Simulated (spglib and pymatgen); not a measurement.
**Li(NdSi)2 in P4/mbm**

Space group P4/mbm (No. 127); a = 7.458 Å, b = 7.458 Å, c = 4.263 Å, α = 90.00°, β = 90.00°, γ = 90.00°

```
atom  site  symmetry       x       y       z
----  ----  --------  ------  ------  ------
Li      2a     4/m..  0.0000  0.0000  0.0000
Nd      4h      m.2m  0.1812  0.3188  0.5000
Si      4g      m.2m  0.3858  0.1142  0.0000
```

Problem. What layers does a cut along (100) meet, and what is the surface unit cell?

Solution. Surface mesh 4.263 Å × 7.458 Å, angle 90.0°, area 31.80 Å². The stacking repeats (up to a lateral shift) every 7.458 Å. Layers (atoms within 0.1 Å grouped), per mesh:

```
layer  height (Å)  atoms  gap to next (Å)
-----  ----------  -----  ---------------
1            0.00     Nd             0.50
2            0.50     Si             0.85
3            1.35     Li             0.85
4            2.20     Si             0.50
5            2.70     Nd             1.03
6            3.73     Nd             0.50
7            4.23     Si             0.85
8            5.08     Li             0.85
9            5.93     Si             0.50
10           6.43     Nd             1.03
```

Coordinates from mp-1091362 of the Materials Project (computed, not measured). By spglib and pymatgen, symprec 0.01 Å.
